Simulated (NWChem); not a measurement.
System: C3H4ClF; SMILES C/C(F)=C\Cl

```xyz
9

C     -1.4229     1.0358     0.0000
C      0.0465     0.8573     0.0000
F      0.7255     2.0106     0.0000
C      0.7597    -0.2726     0.0000
Cl     0.0498    -1.8412     0.0000
H     -1.7336     1.6096     0.8876
H     -1.9339     0.0662     0.0000
H     -1.7336     1.6096    -0.8876
H      1.8504    -0.2483     0.0000
```
Atoms are numbered in this order, from 1.

Computed with NWChem. Pople sets run with spherical d functions. All runs use the structure optimised with PBE0/def2-SVP. Level: M06-2X/6-31G* with COSMO at NWChem's default radii, gas-phase geometry; rows give the dielectric constant.

| dielectric constant | electrostatic solvation energy (kcal/mol) | dipole in solution (D) |
|---|---|---|
| 2.0 | -1.1 | 1.13 |
| 11.7 | -2.2 | 1.25 |
| 37.5 | -2.3 | 1.27 |
| 46.7 | -2.4 | 1.27 |
| 78.4 | -2.4 | 1.28 |
